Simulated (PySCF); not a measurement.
Gas-phase reaction: AlH + 2 C3H6 (cyclic) → AlH(CH3)2 + C4H6 (butadiene)

Method: PySCF energies plus ideal-gas RRHO corrections (1 bar). † marks an energy on the PBE0/def2-TZVP geometry and frequencies; other levels use their own. CCSD(T) freezes the core. All species are closed-shell singlets. B3LYP is the form with VWN-RPA correlation. Methyl groups turn as free rotors in AlH(CH3)2. AlH(CH3)2: computed as isolated molecules; such fragments, hydroxides, amides, oligomers or adducts are transient or little studied in the gas. CCSD(T) isn't extrapolated to the basis-set limit; its ΔH°(298 K) is -210.8 kJ in def2-SVP and -235.7 kJ in def2-TZVPP. The harmonic model lacks anharmonicity and excited electronic states, which grow with temperature; levels with a mode under 35 cm⁻¹ are left out. Internal rotation in C4H6 (butadiene) is treated as a harmonic vibration of one conformer, which makes the entropy rough.

```csv
level,"ΔE electronic, kJ","ΔH°(298 K), kJ","ΔS°(298 K), J/K","ΔG°(800 K), kJ"
B3LYP/def2-TZVP†,-234,-246,-74,-192
BLYP/def2-TZVP†,-244,-256,-74,-203
CCSD(T)/def2-TZVPP†,-224,-236,-74,-182
M06-2X/def2-TZVP†,-200,-212,-74,-158
PBE/def2-SVP,-205,-215,-74,-161
PBE/def2-TZVP†,-215,-227,-74,-173
r2SCAN/def2-TZVP†,-244,-256,-74,-202
ωB97X-V/def2-TZVP†,-208,-220,-74,-167
```
ΔH° is lowest at BLYP/def2-TZVP† and highest at M06-2X/def2-TZVP†. No reference value is set beside these.
